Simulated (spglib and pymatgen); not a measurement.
This cell was written in a non-standard basis with a shifted origin.

```
CaH2CClO3
1.0
    2.79879    -5.89157    -0.64387
   -0.88514    -1.94327    -5.80770
    6.35377     0.32743     1.57506
C Ca Cl H O
2 2 2 4 6
Direct
  0.05428   0.64010   0.39417
  0.84642   0.64010   0.60203
  0.31371   0.02228   0.24364
  0.58699   0.25792   0.75256
  0.68838   0.53374   0.12977
  0.21232   0.74646   0.86643
  0.09132   0.29286   0.82741
  0.80938   0.98734   0.16879
  0.62690   0.29286   0.29183
  0.27380   0.98734   0.70437
  0.88219   0.40982   0.55900
  0.01851   0.87038   0.43720
  0.24153   0.40982   0.19966
  0.26431   0.14010   0.68414
  0.65917   0.87038   0.79654
  0.63639   0.14010   0.31206
```

Question: Determine the space group and list the independent atoms.

Answer: Monoclinic, point group 2/m, Pearson symbol mS32; the primitive cell holds 16 atoms. Sites, in one of the equivalent choices of origin:

Space group C2/m (No. 12); a = 9.8447 Å, b = 7.4992 Å, c = 7.1015 Å, α = γ = 90.00°, β = 130.89°

```csv
atom,site,symmetry,x,y,z
Ca,4i,m,0.1366,0.0000,0.3911
H,8j,1,0.0912,0.2678,0.0297
C,4h,2,0.5000,0.1039,0.5000
Cl,4i,m,0.2620,0.5000,0.1303
O,8j,1,0.1115,0.3203,0.4927
O,4g,2,0.0000,0.1860,0.0000
```

The structure is the DFT-relaxed one (GGA, GGA+U or r2SCAN) of Materials Project entry mp-644418. Worked out with spglib and pymatgen to 0.01 Å.
